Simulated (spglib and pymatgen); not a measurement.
## Tm₂InNi₂ in Cmmm

Space group Cmmm (No. 65); a = 3.846 Å, b = 14.058 Å, c = 3.577 Å, α = β = γ = 90.00°

| atom | site | symmetry | x | y | z |
|---|---|---|---|---|---|
| Tm | 4j | m2m | 0.5000 | 0.1394 | 0.5000 |
| In | 2a | mmm | 0.0000 | 0.0000 | 0.0000 |
| Ni | 4i | m2m | 0.0000 | 0.1989 | 0.0000 |

Q: How many optical modes are there at Γ, of which symmetry, and which show in IR and Raman spectra?

A: Point group mmm, 5 atoms in the primitive cell, 15 modes. Γ = 2Ag + 2B1g + 2B3g + 3B1u + 3B2u + 3B3u. Acoustic: B1u + B2u + B3u. IR active: 2B1u + 2B2u + 2B3u. Raman active: 2Ag + 2B1g + 2B3g. Silent: none. (Labels as in phonopy's character tables, standard setting.)

Coordinates from mp-1068283 of the Materials Project (computed, not measured). By spglib and pymatgen, symprec 0.01 Å.
